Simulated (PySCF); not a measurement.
Gas-phase reaction: c-Si₃H₆ + 6 SiH₃Br → 3 SiH₂Br₂ + 3 Si₂H₆

Energies from PySCF, thermal terms from the rigid-rotor harmonic-oscillator model, ideal gas at 1 bar. † marks an energy on the PBE0/def2-TZVP geometry and frequencies; other levels use their own. MP2 and CCSD(T) freeze the core. All species are closed-shell singlets. Br: all electrons, no relativistic terms. c-Si₃H₆: computed as isolated molecules; such fragments, hydroxides, amides, oligomers or adducts are transient or little studied in the gas. MP2 isn't extrapolated to the basis-set limit. CCSD(T) isn't extrapolated to the basis-set limit.

| level | ΔH°(298 K), kJ |
|---|---|
| CCSD(T)/def2-TZVPP† | (withheld) |
| HF/def2-TZVP† | (withheld) |
| MP2/def2-TZVPP† | -140 |
| PBE/def2-TZVP† | -137 |
| PBE0/def2-SVP† | -142 |
| PBE0/def2-TZVP | (withheld) |
| LDA/def2-TZVP† | -158 |
| ωB97M-V/def2-TZVP† | (withheld) |

Task: Some entries are withheld; supply them.

Result: 
- CCSD(T)/def2-TZVPP†, ΔH°(298 K), kJ: -141
- HF/def2-TZVP†, ΔH°(298 K), kJ: -128
- PBE0/def2-TZVP, ΔH°(298 K), kJ: -138
- ωB97M-V/def2-TZVP†, ΔH°(298 K), kJ: -141
